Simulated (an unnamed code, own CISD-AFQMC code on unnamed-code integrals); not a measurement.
CH3Al, SMILES `[CH][AlH2]` (lower triplet) (charge 0, multiplicity 3). This triplet lies 0.80 eV below the relaxed singlet at the level composite: frozen-core CCSD(T) with HF/cc-pVQZ and the correlation energy extrapolated as X^-3 from cc-pVTZ and cc-pVQZ, plus CCSDT(Q) minus CCSD(T) in cc-pVDZ // PBE0-D3(BJ)/def2-TZVP (unnamed code).

Cartesian coordinates (Å):
SMILES: [AlH2][CH]
```xyz
5

C      1.2207    -0.1093    -0.0392
Al    -0.6598     0.0596     0.0218
H      2.2976    -0.2076    -0.0761
H     -1.3029     1.5015     0.1454
H     -1.5557    -1.2442    -0.0520
```
Charge 0, spin multiplicity 3.

Frozen-core correlation energies in cc-pVDZ at a geometry from PBE0-D3(BJ)/def2-TZVP, on an HF energy of -281.43593 Ha (<S^2> = 2.02). Wave-function levels are from the unnamed code, the walk from an own CISD-AFQMC code on the unnamed code integrals (time step 0.005/Ha, trial state from CCSD amplitudes, largest double 0.03).

```json
[
 {"level": "MP2", "correlation energy (mHa)": "-151.2"},
 {"level": "CCSD", "correlation energy (mHa)": "-187.2"},
 {"level": "CCSD(T)", "correlation energy (mHa)": "-190.7"},
 {"level": "CCSDT(Q)", "correlation energy (mHa)": "-191.8"}
]
```

What correlation energy does phaseless AFQMC give, and where does it lie among these levels?

-191.6 ± 0.1 mHa (one standard error). AFQMC minus each level: MP2 -40.5 mHa, CCSD -4.5 mHa, CCSD(T) -0.9 mHa, CCSDT(Q) +0.1 mHa.
